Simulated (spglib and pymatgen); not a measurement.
Total pair distribution g(r) of the ideal crystal, all pairs weighted alike, broadened by a Gaussian of σ = 0.08 Å:

```tsv
r (Å)	g(r)
2.0	0.00
2.1	0.02
2.2	0.38
2.3	1.84
2.4	1.88
2.5	0.44
2.6	0.51
2.7	1.60
2.8	1.10
2.9	0.16
3.0	0.01
3.1	0.04
3.2	0.61
3.3	2.12
3.4	1.71
3.5	2.05
3.6	3.89
3.7	1.97
3.8	1.46
3.9	1.47
4.0	0.35
4.1	0.02
4.2	0.07
4.3	0.76
4.4	1.72
4.5	0.83
4.6	0.19
4.7	0.28
4.8	0.15
4.9	0.13
5.0	1.01
5.1	1.92
5.2	0.77
5.3	0.10
5.4	0.22
5.5	0.87
5.6	1.79
5.7	1.79
5.8	1.50
5.9	0.53
6.0	0.92
```

Task: To which candidate does the pair distribution belong?
A. K2NaCrF6, Fm-3m (No. 225), a = b = c = 8.4312 Å, α = β = γ = 90.00°
B. K2NaBiCl6, Fm-3m (No. 225), a = b = c = 10.8976 Å, α = β = γ = 90.00°
C. Cs2KCrCl6, Fm-3m (No. 225), a = b = c = 10.6699 Å, α = β = γ = 90.00°
D. K2NaCrCl6, Fm-3m (No. 225), a = b = c = 10.1744 Å, α = β = γ = 90.00°

Result: D, K2NaCrCl6, Fm-3m (No. 225), a = b = c = 10.1744 Å, α = β = γ = 90.00°

Other candidates: Cs2KCrCl6, DFT-relaxed, Materials Project mp-1205683; K2NaBiCl6, DFT-relaxed, Materials Project mp-1110896; K2NaCrF6, DFT-relaxed, Materials Project mp-554252.

The structure is the DFT-relaxed one (GGA, GGA+U or r2SCAN) of Materials Project entry mp-1206266. By spglib and pymatgen, symprec 0.01 Å.
